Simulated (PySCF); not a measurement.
Gas-phase reaction: 5 SiH₂Cl ⇌ 2 SiHCl₂ + 2 SiH₄ + SiCl

Method: PySCF energies (xtb for GFN2) plus ideal-gas RRHO corrections (1 bar). † marks an energy on the PBE0/def2-TZVP geometry and frequencies; other levels use their own. Open shells (unrestricted): SiH₂Cl (multiplicity 2), SiHCl₂ (multiplicity 2), SiCl (multiplicity 2); the rest are closed-shell singlets. GFN2 has no spin-polarisation term. Spin-orbit splitting is ignored; it lowers the true energy and changes the entropy of SiCl. SiH₂Cl, SiHCl₂: computed as isolated molecules; such fragments, hydroxides, amides, oligomers or adducts are transient or little studied in the gas.

LDA/def2-TZVP† gives ΔH°(298 K) = -222 kJ.

Q: What do PBE/def2-TZVP†, GFN2-xTB, r2SCAN/def2-TZVP† give?

A: PBE/def2-TZVP†: -202 kJ; GFN2-xTB: -215 kJ; r2SCAN/def2-TZVP†: -181 kJ. For scale, ΔH°(298 K) is -222 kJ at this level, -239 kJ at ωB97M-V/def2-TZVP†, and runs from -239 to -144 kJ over the 20 levels computed.
